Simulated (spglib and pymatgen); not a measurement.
Total pair distribution g(r) of the ideal crystal, all pairs weighted alike, broadened by a Gaussian of σ = 0.08 Å:

```
r (Å) | g(r)
      2.1 |  0.00
      2.2 | # 0.10
      2.3 | ########## 1.30
      2.4 | ############################## 4.05
      2.5 | ########################### 3.64
      2.6 | ############# 1.75
      2.7 | #### 0.60
      2.8 | ## 0.29
      2.9 | ########## 1.38
      3.0 | ############## 1.91
      3.1 | ########### 1.43
      3.2 | ################# 2.28
      3.3 | ######### 1.16
      3.4 | # 0.12
      3.5 |  0.00
      3.6 |  0.01
      3.7 | # 0.19
      3.8 | ##### 0.72
      3.9 | #### 0.57
      4.0 | # 0.10
      4.1 |  0.01
      4.2 | ## 0.27
      4.3 | ############# 1.69
      4.4 | #################### 2.73
      4.5 | ############ 1.61
      4.6 | ######### 1.19
      4.7 | ######## 1.09
      4.8 | ############### 2.08
      4.9 | ############### 2.06
      5.0 | ##### 0.72
      5.1 | ######## 1.14
      5.2 | ######## 1.05
      5.3 | ## 0.21
      5.4 |  0.01
      5.5 | # 0.09
      5.6 | ###### 0.77
      5.7 | ########### 1.48
      5.8 | ######### 1.19
      5.9 | ############# 1.69
      6.0 | ######## 1.13
```

### Question
To which candidate does the pair distribution belong?
A) LaGaNi4, P-6m2 (No. 187), a = b = 5.1485 Å, c = 3.8392 Å, α = β = 90.00°, γ = 120.00°
B) La2Ni2I, P-6m2 (No. 187), a = b = 4.1222 Å, c = 8.8589 Å, α = β = 90.00°, γ = 120.00°
C) LaGa2Ni, Cmmm (No. 65), a = 4.2350 Å, b = 17.5261 Å, c = 4.2433 Å, α = β = γ = 90.00°
D) La(NiSn)2, I4/mmm (No. 139), a = b = 4.4512 Å, c = 10.3643 Å, α = β = γ = 90.00°

### Answer
A, LaGaNi4, P-6m2 (No. 187), a = b = 5.1485 Å, c = 3.8392 Å, α = β = 90.00°, γ = 120.00°

Other candidates: LaGa2Ni, DFT-relaxed, Materials Project mp-1079217; La(NiSn)2, DFT-relaxed, Materials Project mp-21080; La2Ni2I, DFT-relaxed, Materials Project mp-1070264.

Coordinates from mp-1222941 of the Materials Project (computed, not measured). (spglib and pymatgen; tolerance 0.01 Å.)
